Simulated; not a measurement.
**N on Cu(100): change of the work function**

Wanted: Δφ(θ) for N/Cu(100), starting from the hollow site.

Calculated with an electronic-structure code; plane-wave DFT, PBE, built-in PAW.

## (1) The starting structure

The cell holds 4 atoms: 4 Cu. Its edges and angles: a = 2.553 Å, b = 2.553 Å, c = 23.415 Å, α = 90.0°, β = 90.0°, γ = 90.0°. Vacuum lies along c.

## (2) The clean slab

The bare slab comes first, as the zero from which every change is counted. The two lowest layers are held at bulk places and the upper ones relax. The dipole correction removes the false field that a one-sided slab makes across the periodic vacuum, so each face gets a flat vacuum level of its own.

input.yaml

```yaml
crystal:
  lattice:
    - [2.5526554801, 0.0, 0.0]
    - [0.0, 2.5526554801, 0.0]
    - [0.0, 0.0, 23.415]
  atoms:
    - { symbol: Cu, position: [0.5, 0.5, 0.3843689942] }
    - { symbol: Cu, position: [0.0, 0.0, 0.4614563314] }
    - { symbol: Cu, position: [0.5, 0.5, 0.5385436686] }
    - { symbol: Cu, position: [0.0, 0.0, 0.6156310058] }
kpoints:
  mp_grid: { grid: [12, 12, 1] }
hamiltonian:
  xc: pbe
scf:
  occupations: { method: fermi_dirac, width: 0.1 }
  convergence: { dr2_threshold: 1.0e-08 }
efield:
  axis: 3
  dipole_correction: true
  ramp_position: 0.97
  ramp_width: 0.06
relax:
  f_tol: 0.02
  max_steps: 60
  constraints: [{ sites: [0, 1] }]
output:
  write_potential: true
  write_density: true
  volumetric_format: npy
```

Started as:

```bash
> dft run input.yaml --threads 4 --pin off --max-ram 16384MiB --backend cpu --events-out ev --progress --plain --runs-dir out
```

Numbers of over 12 decimals in the logs are rounded to 6 here.

What it wrote:

```text
Engine: dft, aarch64-unknown-linux-gnu
Pseudopotentials: kind: paw
Pseudopotential: Cu, paw, valence charge 19, recommended cutoff 420 eV (normal), Cu.paw
Functional definition: PBE
  parameter kappa = 0.804
  parameter beta = 0.066725
  exchange = pbe_x(kappa = kappa, mu = beta*pi^2/3)
  correlation = pbe_c(beta = beta)
Crystal: 4 atoms, lattice volume = 152.573 Å³
Basis set: ecut = 420 eV, 3011 PW (Γ), exchange–correlation on 36×36×320 points (8 copies of the dense FFT grid, shifted against one another)
Bands: 46, of which v1, the nominal top of the filled ones, is band 38 counted from 1 (37 counted from 0)
Symmetry: 8 space group operations
k-points: 28 of 144
Non-local potential: Cu, projectors of the file, l = 0: 3, l = 1: 2, l = 2: 3, l = 3: 1
PAW form: soft (Blöchl's): semilocal exchange-correlation on the pseudo side does not see the compensation charge
PAW one-centre angular grid: Cu, 590 points (default); XC on 64 Gauss nodes
Initial density: superposition of atomic densities (neutral atoms: chi_scale 0, normalization atom), corrected by the library's trained network
Initial wavefunctions: pseudopotential atomic-orbital guess
Functional: x = pbe(κ = 0.804, μ = 0.219515), c = pbe(β = 0.066725)
SCF iter   1: F=—  HF=-26499.487320 eV  |F-HF|=—  |Δ(HF+E_count)|=         —  Δρ=1.44e-3  dr2=1.11e-2  ethr=1.77e-3  p=-0.000 e·Å  D=-7.17e-15 V/Å  ΔV_dip=0.00 eV  dr2_dipole=9.36e-9  V_vac-E_F(+/−)=4.49/4.49 eV  ⟨swp⟩=8.7  Hψ=5648  notcnv=0  defer=4
efield: sawtooth ramp at fractional position 0.9700 (set: `efield.ramp_position`, or a place that a band, a saddle search or an elastic batch's reference lends), width 0.0600; the density the first Hamiltonian is built on has a dipole p = -0.000 e·Å; the dipole correction subtracts the counter field D = -7.17e-15 V/Å, which shifts the + side's vacuum level by +0.00 eV against the − side's; the planar-averaged density in the ramp window peaks in size at 3.2e-5 e/Å³
preconditioner: auto → LDOS  [metal: Δε(μ)=0.060 eV  Ē_g=8.062 eV  σ=0.100 eV  W_gap=0.15  n_scr=18 (ndim 8)  ℏωp=19.9 eV  f_vac=0.639  D(μ)=1.29/eV (n_scr^D=8)  β→1.0]
SCF iter   2: F=—  HF=-26499.492234 eV  |F-HF|=—  |Δ(HF+E_count)|=   4.91e-3  Δρ=1.83e-3  dr2=4.23e-3  ethr=1.46e-5  p=-0.000 e·Å  D=-6.15e-6 V/Å  ΔV_dip=0.00 eV  dr2_dipole=8.99e-8  V_vac-E_F(+/−)=4.58/4.58 eV  ⟨swp⟩=2.9  Hψ=2867  notcnv=0  defer=39
SCF iter   3: F=—  HF=-26499.491934 eV  |F-HF|=—  |Δ(HF+E_count)|=   3.00e-4  Δρ=1.46e-3  dr2=1.64e-3  ethr=5.57e-6  p=-0.000 e·Å  D=-3.99e-5 V/Å  ΔV_dip=0.00 eV  dr2_dipole=2.09e-7  V_vac-E_F(+/−)=4.57/4.57 eV  ⟨swp⟩=2.5  Hψ=2210  notcnv=0  defer=39
SCF iter   4: F=—  HF=-26499.491508 eV  |F-HF|=—  |Δ(HF+E_count)|=   4.25e-4  Δρ=1.91e-4  dr2=1.24e-4  ethr=2.16e-6  p=0.000 e·Å  D=2.29e-5 V/Å  ΔV_dip=-0.00 eV  dr2_dipole=3.76e-9  V_vac-E_F(+/−)=4.57/4.57 eV  ⟨swp⟩=2.0  Hψ=1832  notcnv=0  defer=39
SCF iter   5: F=—  HF=-26499.491515 eV  |F-HF|=—  |Δ(HF+E_count)|=   6.70e-6  Δρ=1.10e-4  dr2=2.44e-5  ethr=1.63e-7  p=-0.000 e·Å  D=-1.13e-5 V/Å  ΔV_dip=0.00 eV  dr2_dipole=1.49e-9  V_vac-E_F(+/−)=4.58/4.58 eV  ⟨swp⟩=2.1  Hψ=1761  notcnv=0  defer=39
SCF iter   6: F=—  HF=-26499.491522 eV  |F-HF|=—  |Δ(HF+E_count)|=   7.00e-6  Δρ=1.05e-4  dr2=1.04e-5  ethr=3.21e-8  p=0.000 e·Å  D=2.18e-5 V/Å  ΔV_dip=-0.00 eV  dr2_dipole=1.22e-8  V_vac-E_F(+/−)=4.58/4.58 eV  ⟨swp⟩=2.0  Hψ=1843  notcnv=0  defer=39
SCF iter   7: F=—  HF=-26499.491515 eV  |F-HF|=—  |Δ(HF+E_count)|=   7.04e-6  Δρ=2.78e-5  dr2=8.10e-7  ethr=1.37e-8  p=0.000 e·Å  D=4.93e-6 V/Å  ΔV_dip=-0.00 eV  dr2_dipole=2.35e-11  V_vac-E_F(+/−)=4.58/4.58 eV  ⟨swp⟩=2.1  Hψ=1733  notcnv=0  defer=39
SCF iter   8: F=—  HF=-26499.491526 eV  |F-HF|=—  |Δ(HF+E_count)|=   1.13e-5  Δρ=2.01e-5  dr2=4.10e-7  ethr=1.07e-9  p=0.000 e·Å  D=3.53e-6 V/Å  ΔV_dip=-0.00 eV  dr2_dipole=2.39e-9  V_vac-E_F(+/−)=4.58/4.58 eV  ⟨swp⟩=2.0  Hψ=1851  notcnv=0  defer=39
SCF iter   9: F=—  HF=-26499.491526 eV  |F-HF|=—  |Δ(HF+E_count)|=   1.27e-7  Δρ=8.58e-6  dr2=8.09e-8  ethr=5.39e-10  p=0.000 e·Å  D=5.33e-7 V/Å  ΔV_dip=-0.00 eV  dr2_dipole=3.71e-10  V_vac-E_F(+/−)=4.58/4.58 eV  ⟨swp⟩=2.0  Hψ=1812  notcnv=0  defer=39
SCF iter  10: F=-26499.491526 eV  HF=-26499.491526 eV  |F-HF|=5.55e-8  |Δ(HF+E_count)|=   3.77e-8  Δρ=1.16e-6  dr2=1.64e-9  ethr=1.32e-11  p=0.000 e·Å  D=2.47e-7 V/Å  ΔV_dip=-0.00 eV  dr2_dipole=7.83e-12  V_vac-E_F(+/−)=4.58/4.58 eV  ⟨swp⟩=8.1  Hψ=9194  notcnv=0
SCF 1 converged in 10 iterations: F = -26499.491526 eV  dr2 = 1.64e-9
  greatest PAW one-centre occupation: 1.000 electrons in one spin orbital (limit 2), on the Cu atom at site 3 (counted from 0), in its partial waves of l = 0
relax step   1: F+E_penalty+E_count = -26499.49152650 eV  Δ(F+E_penalty+E_count) = +0.000e0 eV  max|allowed force component| = 2.181e-1 eV/Å  Δτ_max = 0.0000 Å  (10 SCF iters, accepted)
Initial density: handed on by an earlier stage of this run
Initial wavefunctions: those handed on with the density
iter 1 solved again at ethr=4.94e-7 eV; its pass at ethr=3.10e-3 eV (dr2=3.76e-4 eV) is discarded
SCF iter   1: F=—  HF=-26499.493642 eV  |F-HF|=—  |Δ(HF+E_count)|=         —  Δρ=7.18e-4  dr2=3.81e-4  ethr=4.94e-7  p=0.000 e·Å  D=6.55e-7 V/Å  ΔV_dip=-0.00 eV  dr2_dipole=5.33e-7  V_vac-E_F(+/−)=4.58/4.58 eV  ⟨swp⟩=2.8  Hψ=4247  notcnv=0  defer=52
efield: sawtooth ramp at fractional position 0.9700 (set: `efield.ramp_position`, or a place that a band, a saddle search or an elastic batch's reference lends), width 0.0600; the density the first Hamiltonian is built on has a dipole p = 0.000 e·Å; the dipole correction subtracts the counter field D = 6.55e-7 V/Å, which shifts the + side's vacuum level by -0.00 eV against the − side's; the planar-averaged density in the ramp window peaks in size at 2.3e-5 e/Å³
preconditioner: auto → LDOS  [metal: Δε(μ)=0.090 eV  Ē_g=8.129 eV  σ=0.100 eV  W_gap=0.22  n_scr=18 (ndim 8)  ℏωp=19.9 eV  f_vac=0.638  D(μ)=1.28/eV (n_scr^D=8)  β→1.0]
SCF iter   2: F=—  HF=-26499.493463 eV  |F-HF|=—  |Δ(HF+E_count)|=   1.80e-4  Δρ=1.93e-4  dr2=8.92e-5  ethr=4.94e-7  p=0.000 e·Å  D=2.69e-4 V/Å  ΔV_dip=-0.01 eV  dr2_dipole=1.27e-5  V_vac-E_F(+/−)=4.58/4.58 eV  ⟨swp⟩=2.1  Hψ=2198  notcnv=0  defer=52
SCF iter   3: F=—  HF=-26499.493458 eV  |F-HF|=—  |Δ(HF+E_count)|=   4.73e-6  Δρ=1.84e-4  dr2=3.53e-5  ethr=1.17e-7  p=0.000 e·Å  D=1.03e-4 V/Å  ΔV_dip=-0.00 eV  dr2_dipole=5.88e-7  V_vac-E_F(+/−)=4.58/4.58 eV  ⟨swp⟩=2.0  Hψ=1859  notcnv=0  defer=52
SCF iter   4: F=—  HF=-26499.493455 eV  |F-HF|=—  |Δ(HF+E_count)|=   2.82e-6  Δρ=9.12e-5  dr2=8.65e-6  ethr=4.64e-8  p=0.000 e·Å  D=1.63e-4 V/Å  ΔV_dip=-0.00 eV  dr2_dipole=1.04e-7  V_vac-E_F(+/−)=4.58/4.58 eV  ⟨swp⟩=2.0  Hψ=1849  notcnv=0  defer=52
SCF iter   5: F=—  HF=-26499.493458 eV  |F-HF|=—  |Δ(HF+E_count)|=   3.12e-6  Δρ=2.20e-5  dr2=5.03e-7  ethr=1.14e-8  p=0.000 e·Å  D=1.56e-4 V/Å  ΔV_dip=-0.00 eV  dr2_dipole=1.16e-8  V_vac-E_F(+/−)=4.58/4.58 eV  ⟨swp⟩=2.0  Hψ=1786  notcnv=0  defer=52
SCF iter   6: F=—  HF=-26499.493458 eV  |F-HF|=—  |Δ(HF+E_count)|=   2.31e-7  Δρ=1.23e-5  dr2=1.50e-7  ethr=6.62e-10  p=0.000 e·Å  D=1.63e-4 V/Å  ΔV_dip=-0.00 eV  dr2_dipole=2.72e-9  V_vac-E_F(+/−)=4.58/4.58 eV  ⟨swp⟩=2.0  Hψ=1850  notcnv=0  defer=52
SCF iter   7: F=-26499.493458 eV  HF=-26499.493458 eV  |F-HF|=7.91e-9  |Δ(HF+E_count)|=   8.22e-8  Δρ=2.24e-6  dr2=5.36e-9  ethr=1.32e-11  p=0.000 e·Å  D=1.65e-4 V/Å  ΔV_dip=-0.00 eV  dr2_dipole=5.96e-12  V_vac-E_F(+/−)=4.58/4.58 eV  ⟨swp⟩=8.1  Hψ=9402  notcnv=0
SCF 2 converged in 7 iterations: F = -26499.493458 eV  dr2 = 5.36e-9
  greatest PAW one-centre occupation: 1.000 electrons in one spin orbital (limit 2), on the Cu atom at site 0 (counted from 0), in its partial waves of l = 0
relax step   2: F+E_penalty+E_count = -26499.49345845 eV  Δ(F+E_penalty+E_count) = -1.932e-3 eV  max|allowed force component| = 1.395e-1 eV/Å  Δτ_max = 0.0117 Å  (7 SCF iters, accepted)
SCF iter   1: F=—  HF=-26499.495296 eV  |F-HF|=—  |Δ(HF+E_count)|=         —  Δρ=1.19e-3  dr2=9.92e-4  ethr=1.36e-5  p=0.000 e·Å  D=1.65e-4 V/Å  ΔV_dip=-0.00 eV  dr2_dipole=3.18e-9  V_vac-E_F(+/−)=4.58/4.58 eV  ⟨swp⟩=3.2  Hψ=3121  notcnv=0  defer=52
efield: sawtooth ramp at fractional position 0.9700 (set: `efield.ramp_position`, or a place that a band, a saddle search or an elastic batch's reference lends), width 0.0600; the density the first Hamiltonian is built on has a dipole p = 0.000 e·Å; the dipole correction subtracts the counter field D = 1.65e-4 V/Å, which shifts the + side's vacuum level by -0.00 eV against the − side's; the planar-averaged density in the ramp window peaks in size at 2.2e-5 e/Å³
preconditioner: auto → LDOS  [metal: Δε(μ)=0.088 eV  Ē_g=8.129 eV  σ=0.100 eV  W_gap=0.21  n_scr=18 (ndim 8)  ℏωp=19.9 eV  f_vac=0.638  D(μ)=1.29/eV (n_scr^D=8)  β→1.0]
SCF iter   2: F=—  HF=-26499.494825 eV  |F-HF|=—  |Δ(HF+E_count)|=   4.71e-4  Δρ=3.85e-4  dr2=2.55e-4  ethr=1.31e-6  p=0.000 e·Å  D=5.86e-4 V/Å  ΔV_dip=-0.01 eV  dr2_dipole=3.47e-5  V_vac-E_F(+/−)=4.57/4.58 eV  ⟨swp⟩=2.0  Hψ=2546  notcnv=0  defer=52
SCF iter   3: F=—  HF=-26499.494799 eV  |F-HF|=—  |Δ(HF+E_count)|=   2.58e-5  Δρ=4.05e-4  dr2=1.71e-4  ethr=3.36e-7  p=0.000 e·Å  D=4.58e-4 V/Å  ΔV_dip=-0.01 eV  dr2_dipole=3.20e-6  V_vac-E_F(+/−)=4.57/4.58 eV  ⟨swp⟩=2.2  Hψ=2080  notcnv=0  defer=52
SCF iter   4: F=—  HF=-26499.494776 eV  |F-HF|=—  |Δ(HF+E_count)|=   2.40e-5  Δρ=6.85e-5  dr2=6.36e-6  ethr=2.25e-7  p=0.000 e·Å  D=4.56e-4 V/Å  ΔV_dip=-0.01 eV  dr2_dipole=2.49e-7  V_vac-E_F(+/−)=4.57/4.58 eV  ⟨swp⟩=2.0  Hψ=1803  notcnv=0  defer=52
SCF iter   5: F=—  HF=-26499.494796 eV  |F-HF|=—  |Δ(HF+E_count)|=   2.04e-5  Δρ=2.59e-5  dr2=9.69e-7  ethr=8.37e-9  p=0.000 e·Å  D=4.76e-4 V/Å  ΔV_dip=-0.01 eV  dr2_dipole=9.11e-8  V_vac-E_F(+/−)=4.57/4.58 eV  ⟨swp⟩=2.9  Hψ=1992  notcnv=0  defer=52
SCF iter   6: F=—  HF=-26499.494796 eV  |F-HF|=—  |Δ(HF+E_count)|=   1.95e-7  Δρ=7.49e-6  dr2=6.43e-8  ethr=1.27e-9  p=0.000 e·Å  D=4.75e-4 V/Å  ΔV_dip=-0.01 eV  dr2_dipole=4.70e-9  V_vac-E_F(+/−)=4.57/4.58 eV  ⟨swp⟩=2.0  Hψ=1717  notcnv=0  defer=52
SCF iter   7: F=—  HF=-26499.494796 eV  |F-HF|=—  |Δ(HF+E_count)|=   2.25e-7  Δρ=3.81e-6  dr2=1.47e-8  ethr=1.32e-11  p=0.000 e·Å  D=4.89e-4 V/Å  ΔV_dip=-0.01 eV  dr2_dipole=1.12e-10  V_vac-E_F(+/−)=4.57/4.58 eV  ⟨swp⟩=9.8  Hψ=9018  notcnv=0
SCF iter   8: F=—  HF=-26499.494796 eV  |F-HF|=—  |Δ(HF+E_count)|=   7.59e-8  Δρ=3.61e-6  dr2=1.52e-8  ethr=1.32e-11  p=0.000 e·Å  D=4.94e-4 V/Å  ΔV_dip=-0.01 eV  dr2_dipole=3.72e-10  V_vac-E_F(+/−)=4.57/4.58 eV  ⟨swp⟩=9.1  Hψ=8386  notcnv=0
SCF iter   9: F=-26499.494796 eV  HF=-26499.494796 eV  |F-HF|=1.08e-9  |Δ(HF+E_count)|=   1.26e-8  Δρ=1.23e-6  dr2=2.58e-9  ethr=1.32e-11  p=0.000 e·Å  D=4.96e-4 V/Å  ΔV_dip=-0.01 eV  dr2_dipole=1.01e-10  V_vac-E_F(+/−)=4.57/4.58 eV  ⟨swp⟩=6.8  Hψ=8438  notcnv=0
SCF 3 converged in 9 iterations: F = -26499.494796 eV  dr2 = 2.58e-9
relax step   3: F+E_penalty+E_count = -26499.49479638 eV  Δ(F+E_penalty+E_count) = -1.338e-3 eV  max|allowed force component| = 2.096e-3 eV/Å  Δτ_max = 0.0196 Å  (9 SCF iters, accepted)
NSCF: frozen V_eff on 28 k-points
the band table was solved once a step of the walk had ended and its energy, with any forces and stress, was formed, with the checks that follow a solve (6803 applications of the Hamiltonian). They found nothing against the state; the energy, forces and stress were not computed again (output.eigenvalues in the input reference)
WARN: The output density's exchange-correlation potential varies sharply where the density is thin. Do not read a vacuum level from v_tot or v_xc, or from such a field of the output density. On a cell that repeats whose density bears no net charge and no dipole along the vacuum's axis use v_es (v_loc + v_h of the components); under efield.dipole_correction with no amplitude use v_es + v_field, which holds any externa [...]
SCF converged after 9 iterations
Free energy (F): -26499.494796 eV
Harris-Foulkes:  -26499.494796 eV  (|F-HF|=1.08e-9)
Internal energy: -26499.450325 eV  (E = F + TS)
E sigma→0 (E₀):  -26499.472561 eV
Entropy (-TS):   -0.044472 eV (-11.118 meV/atom)
Fermi energy:    2.077824 eV
Dipole field:    D = 0.000480 V/Å  (p = 0.000405 e·Å, saw-weighted, corrected)
Work function:   Φ+ = 4.5707 eV   Φ− = 4.5819 eV
Levels:          The Fermi level and band energies are counted from a zero that moves with the ramp; work functions are not
--- Per-component energies (eV) ---
  E_band       = -2536.166481
  E_kinetic    = 1198.309528
  E_local      = -168854.316736  (includes V_loc(G=0)·N_el)
  E_nonlocal   = 1567.140432
  E_hartree    = 82915.850747
  E_xc         = -355.051919
  E_vxc        = -457.887175  (∫ρ·V_xc dr)
  E_paw        = -6658.907342  (= ΣΔE_a)
  E_vpaw       = -1821.114881  (= ΣTr[D̂ρ^β])
  E_aug_tail   = 0.001125  (compensation charges beyond the density's cutoff)
  E_efield     = 0.000000  (sawtooth field / dipole correction)
  E_vefield    = -0.000313  (∫n·V_field dr)
  E_ewald      = 63687.523840
  E_smearing   = -0.044472  (= −TS)
  E_closure    = -0.000000  (closes the sum)
  Σ components = -26499.494796   (vs F -26499.494796, Δ=0.00e0)
--- Forces (eV/Å), atoms counted from 1 ---
  atom   1  Cu     0.00000000     0.00000000     0.10441413
  atom   2  Cu    -0.00000000     0.00000000    -0.10661282
  atom   3  Cu     0.00000000     0.00000000     0.00010979
  atom   4  Cu     0.00000000     0.00000000     0.00209603
  max |Σ_I F_I| component: 7.12e-6 eV/Å
--- Band table (eV; the first three rows and the last of 28) ---
  k-point 0: bands = [... 34 lower, 0.3997, 0.6183, 0.6474, 0.6474, 0.6479, 1.6164, 3.1949, 6.4525, ... 4 higher]
  k-point 1: bands = [... 34 lower, 0.4671, 0.5052, 0.5494, 0.6055, 0.6780, 1.9009, 3.5303, 6.6065, ... 4 higher]
  k-point 2: bands = [... 34 lower, 0.4625, 0.4862, 0.5546, 0.6159, 0.6727, 2.5350, 4.3478, 7.0666, ... 4 higher]
  k-point 27: bands = [... 34 lower, 1.0039, 1.0231, 4.5597, 4.5597, 6.7457, 6.7457, 9.5125, 9.5174, ... 4 higher]
--- Relaxed structure (3 steps of the walk, 3 accepted, 0 SCFs on fresh bases) ---
  F+E_penalty+E_count = -26499.49479638 eV   max|allowed force component| = 2.096e-3 eV/Å
  atoms:
    - { symbol: Cu, position: [0.5, 0.5, 0.384369] }
    - { symbol: Cu, position: [0.0, 0.0, 0.461456] }
    - { symbol: Cu, position: [0.5, 0.5, 0.539882] }
    - { symbol: Cu, position: [0, 0.0, 0.615758] }
```

The job ended after 22 s (4 threads of Arm Neoverse V1, shared host; peak memory 0.5 GiB).

Relaxation path:

```csv
step,energy less that of the first step (eV),largest force component (eV/Å)
1,0.0000,0.2181
2,-0.0019,0.1395
3,-0.0033,0.0021
```

The run keeps the 8 symmetry operations that it works with, so distortions that break them were not tested.

The atoms that moved most (Å):

```csv
atom,dx,dy,dz,length
Cu3,0.000,0.000,0.031,0.031
```

The relaxed structure:

```xyz
4
Lattice="2.5527 0.0000 0.0000 0.0000 2.5527 0.0000 0.0000 0.0000 23.4150" Properties=species:S:1:pos:R:3
Cu    1.2763    1.2763    9.0000
Cu    0.0000    0.0000   10.8050
Cu    1.2763    1.2763   12.6413
Cu    0.0000    0.0000   14.4180
```

Numbers from this step:

* energy at zero smearing: -26499.4726 eV
* work function, upper face: 4.571 eV
* dipole along the normal: 4.05e-4 e·Å

Running mean over 1.805 Å of the planar mean; the ramp of the sawtooth is left out. The electron's electrostatic potential energy less the Fermi level by z:

z (Å), electron's electrostatic potential energy less the Fermi level (eV) and a bar from the least value:
```
      3.0       4.58 ##############################
      3.5       4.58 ##############################
      4.0       4.58 ##############################
      4.5       4.58 ##############################
      5.0       4.58 ##############################
      5.5       4.57 ##############################
      6.0       4.54 ##############################
      6.5       4.45 ##############################
      7.0       4.10 #############################
      7.5       2.70 ##########################
      8.0      -1.44 #################
      8.5      -6.20 ######
      9.0      -8.30 ##
      9.5      -8.63 #
     10.0      -8.72 #
     10.5      -8.78 
     11.0      -8.72 #
     11.5      -8.54 #
     12.0      -8.55 #
     12.5      -8.77 
     13.0      -8.94 
     13.5      -9.00 
     14.0      -8.80 
     14.5      -8.20 ##
     15.0      -5.53 ########
     15.5      -0.62 ###################
     16.0       3.08 ###########################
     16.5       4.18 #############################
     17.0       4.46 ##############################
     17.5       4.54 ##############################
     18.0       4.56 ##############################
     18.5       4.57 ##############################
     19.0       4.57 ##############################
     19.5       4.57 ##############################
     20.0       4.57 ##############################
```

The relaxation took 3 steps and lowered the energy by 0.0033 eV; the largest force on the free atoms ends at 0.0021 eV/Å.

The work function of the upper face is 4.57 eV.

(Continued in part 2 of 4.)

[Logs are printed without paths, hosts, clocks, repeated set-up lines and the standing remarks that a program may print on its own settings, such as how far it seeks lower states.]

[Hosts, paths, dates, database ids (printed as entryN), source tags and the programs' standing remarks are cut or masked in the printed files.]

[Maps of the electrostatic potential energy from the program leave out the sawtooth potential of an applied field or a dipole correction, so their vacuum need not be flat; planar profiles and work functions include it.]
